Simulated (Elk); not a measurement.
Elk is run on KCl (P1, 2 atoms in the cell), and the run fails. The aim is a self-consistent single point with DFT, LDA (PW92), all-electron FP-LAPW, Elk's shipped species files, LAPW+lo basis.

Cell that was meant: a = 4.4433 Å, b = 4.4433 Å, c = 4.4433 Å, α = 60.00°, β = 60.00°, γ = 60.00°.

Part of the input:

```
tasks
  20

rgkmax
  8.0
[...]
ngridk
  4 4 4

plot1d
  10 91
   0.00000000   0.00000000   0.00000000   : G
   0.50000000   0.00000000   0.50000000   : X
   0.50000000   0.25000000   0.75000000   : W
   0.37500000   0.37500000   0.75000000   : K
   0.00000000   0.00000000   0.00000000   : G
   0.50000000   0.50000000   0.50000000   : L
   0.62500000   0.25000000   0.62500000   : U
   0.50000000   0.25000000   0.75000000   : W
   0.50000000   0.50000000   0.50000000   : L
   0.37500000   0.37500000   0.75000000   : K
```

Output, abridged:

```
│ Elk code version 10.2.4 started │

│ Current task : 20 │

Info(findsymcrys): atomic basis shift (lattice) :
  0.9846200000      0.1197800000E-01  0.9238000000E-02
See GEOMETRY.OUT for new atomic positions

Error(readstate): error opening STATE.OUT
```

Question: From the messages shown, name the fault and mend the input.

Answer: The fault is a non-self-consistent run without a saved density. Such a run reads the density of an earlier self-consistent run. To fix it, run the self-consistent step first. The program stopped before any SCF iteration.

The sound input it was made from differs as follows (other fixes are possible):
```diff
-  20
+  0
-plot1d
-  10 91
-   0.00000000   0.00000000   0.00000000   : G
-   0.50000000   0.00000000   0.50000000   : X
-   0.50000000   0.25000000   0.75000000   : W
-   0.37500000   0.37500000   0.75000000   : K
-   0.00000000   0.00000000   0.00000000   : G
-   0.50000000   0.50000000   0.50000000   : L
-   0.62500000   0.25000000   0.62500000   : U
-   0.50000000   0.25000000   0.75000000   : W
-   0.50000000   0.50000000   0.50000000   : L
-   0.37500000   0.37500000   0.75000000   : K
-
```

With that input, the run converged in 15 iterations: total energy -28869.9151 eV; top of the valence band (on the code's own zero) -0.91 eV; gap on the k-point mesh 4.77 eV (DFT, LDA (PW92), all-electron FP-LAPW, Elk's shipped species files, LAPW+lo basis).

On the sound input: the starting cell comes from a database of computed structures (which also holds hypothetical and non-ambient phases and stackings), without a prior relaxation at this level. Its atoms were displaced at random from the sites of space group no. 225. Values depend on the basis (sphere radii, cutoffs, local orbitals), which need not be converged.
